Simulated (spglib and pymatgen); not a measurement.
```
RbTe
1.0
    5.88326     0.00000     0.00000
    0.00000    11.19079     0.00000
    0.00000     0.00000     4.89739
Rb Te
4 4
Direct
  0.67151   0.86596   0.50000
  0.32849   0.13404   0.50000
  0.17151   0.63404   0.50000
  0.82849   0.36596   0.50000
  0.14027   0.89686   0.00000
  0.85973   0.10314   0.00000
  0.64027   0.60314   0.00000
  0.35973   0.39686   0.00000
```

Compute the reciprocal basis b1, b2, b3 (a_i·b_j = 2π δ_ij).

rows in 1/Å:
```
1.0680  0.0000  0.0000
0.0000  0.5615  0.0000
0.0000  0.0000  1.2830
```

Zone volume 0.7693 Å⁻³.

Reduce the Γ-centred 6×4×8 Monkhorst–Pack mesh by symmetry and time reversal: how many points are left?

60 of 192.

The structure is the DFT-relaxed one (GGA, GGA+U or r2SCAN) of Materials Project entry mp-8360. Worked out with spglib and pymatgen to 0.01 Å.
